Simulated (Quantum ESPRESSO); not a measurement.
Output of a Quantum ESPRESSO run (abridged):

```
     G-vector sticks info
     --------------------
     sticks:   dense  smooth     PW     G-vecs:    dense   smooth      PW
     Sum        3537    1783    493               146453    51725    7579

     bravais-lattice index     =            0
     lattice parameter (alat)  =      10.7243  a.u.
     unit-cell volume          =    1083.6807 (a.u.)^3
     number of atoms/cell      =            8
     number of atomic types    =            3
     number of electrons       =        88.00
     number of Kohn-Sham states=           53
     kinetic-energy cutoff     =      50.0000  Ry
     charge density cutoff     =     400.0000  Ry
     scf convergence threshold =      1.0E-10
     mixing beta               =       0.7000
     number of iterations used =            8  plain     mixing
     Exchange-correlation= SLA  PZ   NOGX NOGC
                           (   1   1   0   0   0   0   0)

     crystal axes: (cart. coord. in units of alat)
               a(1) = (   1.000000   0.000000   0.000000 )
               a(2) = (   0.000000   0.966622   0.000000 )
               a(3) = (  -0.489932   0.000000   0.908938 )

     reciprocal axes: (cart. coord. in units 2 pi/alat)
               b(1) = (  1.000000 -0.000000  0.539016 )
               b(2) = (  0.000000  1.034530 -0.000000 )
               b(3) = (  0.000000  0.000000  1.100185 )

     ./tl_lda_v1.2.uspp.F.UPF
     Pseudo is Ultrasoft + core correction, Zval = 13.0
     Using radial grid of  899 points,  6 beta functions with:
     Q(r) pseudized with  6 coefficients,  rinner =    1.100   1.100   1.100
                                                       1.100   1.100

     ./cu_lda_v1.2.uspp.F.UPF
     Pseudo is Ultrasoft + core correction, Zval = 19.0
     Using radial grid of  867 points,  6 beta functions with:
     Q(r) pseudized with  8 coefficients,  rinner =    1.150   1.150   1.150
   [... lines left out ...]
         2        Tl     tau(   2) = (  0.3013260  0.2519090  0.1307720  )
         3        Cu     tau(   3) = (  0.9879350  0.2446080  0.4976340  )
         4        Cu     tau(   4) = (  0.0095470  0.7560930  0.5042640  )
         5        O      tau(   5) = (  0.9906560  0.0008370  0.2854880  )
         6        O      tau(   6) = (  0.0004460  0.9992630  0.7101130  )
         7        O      tau(   7) = (  0.0011770  0.5021840  0.7142620  )
         8        O      tau(   8) = (  1.0113060  0.4976080  0.2954670  )

     number of k points=    19  Gaussian smearing, width (Ry)=  0.0100
                       cart. coord. in units 2pi/alat
        k(    1) = (   0.0000000   0.0000000   0.0000000), wk =   0.0555556
        k(    2) = (   0.0000000   0.0000000   0.3667284), wk =   0.1111111
        k(    3) = (   0.0000000   0.3448434   0.0000000), wk =   0.1111111
   [... 16 lines left out ...]

     Dense  grid:   146453 G-vectors     FFT dimensions: (  72,  72,  72)

     Smooth grid:    51725 G-vectors     FFT dimensions: (  50,  48,  50)

     Initial potential from superposition of free atoms

     starting charge      85.9931, renormalised to      88.0000

     negative rho (up, down):  9.955E-02 0.000E+00
     Self-consistent Calculation

     iteration #  1     ecut=    50.00 Ry     beta= 0.70
     Davidson diagonalization with overlap

---- Real-time Memory Report at c_bands before calling an iterative solver
           501 MiB given to the printing process from OS
           186 MiB allocation reported by mallinfo(arena+hblkhd)
------------------
     ethr =  1.00E-02,  avg # of iterations =  2.3

     negative rho (up, down):  1.017E-01 0.000E+00

     total energy              =   -1224.71331369 Ry
     estimated scf accuracy    <       1.74902141 Ry

     iteration #  2     ecut=    50.00 Ry     beta= 0.70
     Davidson diagonalization with overlap

---- Real-time Memory Report at c_bands before calling an iterative solver
           632 MiB given to the printing process from OS
           227 MiB allocation reported by mallinfo(arena+hblkhd)
------------------
     ethr =  1.99E-03,  avg # of iterations =  4.2

     negative rho (up, down):  1.009E-01 0.000E+00

     total energy              =   -1224.65376409 Ry
   [... lines left out ...]
     estimated scf accuracy    <       0.12039627 Ry

   [... 13 blocks of this kind left out ...]

     iteration # 17     ecut=    50.00 Ry     beta= 0.70
     Davidson diagonalization with overlap

---- Real-time Memory Report at c_bands before calling an iterative solver
           655 MiB given to the printing process from OS
           250 MiB allocation reported by mallinfo(arena+hblkhd)
------------------
     ethr =  5.52E-13,  avg # of iterations =  2.6

     negative rho (up, down):  9.773E-02 0.000E+00

     total energy              =   -1225.68217354 Ry
     estimated scf accuracy    <          2.1E-10 Ry

     iteration # 18     ecut=    50.00 Ry     beta= 0.70
     Davidson diagonalization with overlap

---- Real-time Memory Report at c_bands before calling an iterative solver
           655 MiB given to the printing process from OS
           250 MiB allocation reported by mallinfo(arena+hblkhd)
------------------
     ethr =  2.36E-13,  avg # of iterations =  2.0

     negative rho (up, down):  9.773E-02 0.000E+00
     End of self-consistent calculation

          k = 0.0000 0.0000 0.0000 (  6465 PWs)   bands (ev):

  -107.6624-107.6535 -65.7918 -65.7609 -65.7222 -65.7119 -64.9041 -64.8974
   -13.3705 -12.3027 -12.2168 -11.8837  -5.1094  -5.1051  -5.0924  -5.0613
    -5.0512  -5.0386  -4.9976  -4.9919  -4.9688  -4.9473  -2.0641  -1.7728
    -0.8139   0.2905   0.3384   0.5108   0.6980   0.7373   0.8641   0.9270
     1.8617   1.9635   2.1043   2.3160   2.3781   2.6051   2.9488   3.0951
     3.3952   3.4396   3.9208   4.1800   5.9012   6.3240   8.3933   9.2154
     9.5682   9.7824  10.6087  11.0377  11.2271

     occupation numbers
     1.0000   1.0000   1.0000   1.0000   1.0000   1.0000   1.0000   1.0000
     1.0000   1.0000   1.0000   1.0000   1.0000   1.0000   1.0000   1.0000
     1.0000   1.0000   1.0000   1.0000   1.0000   1.0000   1.0000   1.0000
     1.0000   1.0000   1.0000   1.0000   1.0000   1.0000   1.0000   1.0000
     1.0000   1.0000   1.0000   1.0000   1.0000   1.0000   1.0000   1.0000
     1.0000   1.0000   1.0000   1.0000   0.0000   0.0000   0.0000   0.0000
     0.0000   0.0000   0.0000   0.0000   0.0000

          k = 0.0000 0.0000 0.3667 (  6477 PWs)   bands (ev):

  -107.6624-107.6535 -65.7918 -65.7609 -65.7222 -65.7119 -64.9041 -64.8974
   -13.3267 -12.2911 -12.2532 -11.9241  -5.1195  -5.0976  -5.0780  -5.0463
    -5.0435  -5.0364  -5.0266  -5.0006  -4.9950  -4.9608  -1.5091  -1.4594
    -0.8271  -0.5039   0.0891   0.3406   0.3866   0.8172   1.2245   1.2949
     1.8024   1.8708   1.9601   2.1106   2.2965   2.6638   2.9627   3.0159
     3.1621   3.5789   4.3335   4.6564   5.4884   6.2961   8.0916   9.1436
     9.2361  10.0549  10.1606  10.5436  11.9419

     occupation numbers
     1.0000   1.0000   1.0000   1.0000   1.0000   1.0000   1.0000   1.0000
     1.0000   1.0000   1.0000   1.0000   1.0000   1.0000   1.0000   1.0000
     1.0000   1.0000   1.0000   1.0000   1.0000   1.0000   1.0000   1.0000
     1.0000   1.0000   1.0000   1.0000   1.0000   1.0000   1.0000   1.0000
     1.0000   1.0000   1.0000   1.0000   1.0000   1.0000   1.0000   1.0000
   [... lines left out ...]
     the Fermi energy is     4.9647 ev
!    total energy              =   -1225.68217354 Ry
   [... lines left out ...]
     hartree contribution      =     602.33340780 Ry
     xc contribution           =    -228.11679674 Ry
     ewald contribution        =    -474.97507899 Ry

     convergence has been achieved in  18 iterations

     negative rho (up, down):  9.773E-02 0.000E+00

     Forces acting on atoms (cartesian axes, Ry/au):

     atom    1 type  1   force =     0.01423141   -0.00161916    0.00759288
     atom    2 type  1   force =    -0.01552777    0.00191647   -0.00331798
     atom    3 type  2   force =     0.01056239    0.05148367   -0.00941567
     atom    4 type  2   force =     0.00334305   -0.05327679   -0.00051005
     atom    5 type  3   force =    -0.00394858    0.00082497    0.01057928
     atom    6 type  3   force =    -0.00285760   -0.00026510   -0.00185936
     atom    7 type  3   force =     0.01446466   -0.00271896   -0.02645373
     atom    8 type  3   force =    -0.02026755    0.00365491    0.02338462

     Total force =     0.090810     Total SCF correction =     0.000044

     negative rho (up, down):  9.773E-02 0.000E+00
          total   stress  (Ry/bohr**3)                   (kbar)     P=      -61.70
  -0.00029961   0.00000497   0.00010875          -44.07        0.73       16.00
   0.00000497  -0.00054530  -0.00001307            0.73      -80.22       -1.92
   0.00010875  -0.00001307  -0.00041335           16.00       -1.92      -60.81

   JOB DONE.
```

Task: What input produced this log?

Result: Other spellings and defaults could give the same log, and not every line can be read from it. The input that was run (DFT, LDA (PZ), plane waves, GBRV 1.5 ultrasoft (LDA) pseudopotentials):

```fortran
&control
   calculation = 'scf'
   prefix = 'scf'
   outdir = './work'
   pseudo_dir = './'
   verbosity = 'high'
   tprnfor = .true.
   tstress = .true.
/
&system
   ibrav = 0
   nat = 8
   ntyp = 3
   ecutwfc = 50
   ecutrho = 400
   occupations = 'smearing'
   smearing = 'gauss'
   degauss = 0.0099958
/
&electrons
   conv_thr = 1.0d-10
/
ATOMIC_SPECIES
Tl   204.3800  tl_lda_v1.2.uspp.F.UPF
Cu    63.5460  cu_lda_v1.2.uspp.F.UPF
O     15.9990  o_lda_v1.2.uspp.F.UPF
CELL_PARAMETERS angstrom
   5.67507000     0.00000000     0.00000000
   0.00000000     5.48565000     0.00000000
  -2.78040100     0.00000000     5.15828600
ATOMIC_POSITIONS crystal
Tl    0.69760800    0.74749800    0.86200000
Tl    0.30132600    0.25190900    0.13077200
Cu    0.98793500    0.24460800    0.49763400
Cu    0.00954700    0.75609300    0.50426400
O     0.99065600    0.00083700    0.28548800
O     0.00044600    0.99926300    0.71011300
O     0.00117700    0.50218400    0.71426200
O     1.01130600    0.49760800    0.29546700
K_POINTS automatic
4 3 3  0 0 0
```

The starting cell comes from a database of computed structures (which also holds hypothetical and non-ambient phases and stackings), without a prior relaxation at this level. Its atoms were displaced at random from the sites of space group no. 11. With a pressure of about -6 GPa the cell is away from its equilibrium volume at this level. Forces in this geometry exceed 1 eV/Å.
